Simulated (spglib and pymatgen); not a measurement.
Space group C2/m (No. 12); a = 12.446 Å, b = 5.488 Å, c = 11.351 Å, α = γ = 90.00°, β = 111.70°

| atom | site | symmetry | x | y | z |
|---|---|---|---|---|---|
| K | 4i | m | 0.1004 | 0.0000 | 0.3914 |
| K | 4i | m | 0.2546 | 0.5000 | 0.1665 |
| K | 2a | 2/m | 0.0000 | 0.0000 | 0.0000 |
| Sb | 4i | m | 0.4557 | 0.0000 | 0.1766 |
| Sb | 4i | m | 0.3949 | 0.0000 | 0.3917 |

### Question
What layers does a cut along (010) meet, and what is the surface unit cell?

### Answer
Surface mesh 11.351 Å × 12.446 Å, angle 111.7°, area 131.27 Å². The stacking repeats (up to a lateral shift) every 2.744 Å. Layers (atoms within 0.1 Å grouped), per mesh:

| layer | height (Å) | atoms | gap to next (Å) |
|---|---|---|---|
| 1 | 0.00 | K5 Sb4 | 2.74 |

Coordinates from mp-30021 of the Materials Project (computed, not measured). By spglib and pymatgen, symprec 0.01 Å.
